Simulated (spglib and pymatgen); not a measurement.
```cif
data_As4Ca4O14
_chemical_formula_sum 'Ca4 As4 O14'
_space_group_name_H-M_alt 'C2/m'
_space_group_IT_number 12
_space_group_name_Hall '-C 2y'
_cell_length_a 7.06831
_cell_length_b 9.35459
_cell_length_c 4.92615
_cell_angle_alpha 90.000
_cell_angle_beta 101.426
_cell_angle_gamma 90.000
loop_
_atom_site_label
_atom_site_type_symbol
_atom_site_symmetry_multiplicity
_atom_site_Wyckoff_symbol
_atom_site_fract_x
_atom_site_fract_y
_atom_site_fract_z
_atom_site_occupancy
Ca1 Ca 4 h 0.50000 0.19322 0.50000 1
As1 As 4 i 0.27371 0.50000 0.09052 1
O1 O 8 j 0.26606 0.35042 0.27677 1
O2 O 2 a 0.00000 0.00000 0.00000 1
O3 O 4 i 0.38216 0.00000 0.21374 1
```

List the strongest reflections for Co Kα radiation (λ = 1.79026 Å).

Simulated powder pattern, Co Kα, λ = 1.79026 Å (kinematic, ideal powder, no thermal factors, no anomalous dispersion; the 30 strongest lines at most, above 1 %, up to 2θ = 90°):

```csv
2θ (°),d (Å),I/Imax (%),hkl
21.37,4.829,8.0,(001)
22.07,4.677,34,(020)
29.95,3.464,13,(200)
30.62,3.390,52,(111)
30.91,3.360,100,(021)
33.31,3.123,52,(-2 0 1)
36.70,2.843,8.6,(130)
37.51,2.784,35,(220)
40.32,2.597,9.6,(-2 2 1)
40.56,2.583,5.8,(201)
44.66,2.356,7.6,(-1 1 2)
45.01,2.339,9.4,(040)
47.98,2.202,10.0,(-3 1 1)
50.34,2.105,12,(041)
50.55,2.096,8.7,(112)
53.55,1.987,15,(-2 2 2)
56.25,1.899,7.1,(311)
57.13,1.872,11,(-2 4 1)
60.73,1.771,21,(132)
62.24,1.732,8.4,(400)
65.10,1.664,7.0,(151)
65.86,1.647,5.9,(331)
66.44,1.634,10,(-4 2 1)
68.06,1.600,6.7,(-3 3 2)
70.08,1.559,7.7,(060)
73.00,1.505,5.3,(312)
74.17,1.484,6.0,(113)
76.11,1.452,10,(-1 3 3)
79.84,1.395,5.7,(-2 6 1)
87.15,1.299,5.3,(-4 4 2)
```

Structure: Materials Project mp-6929, relaxed with DFT. Analysis: spglib and pymatgen, 0.01 Å.
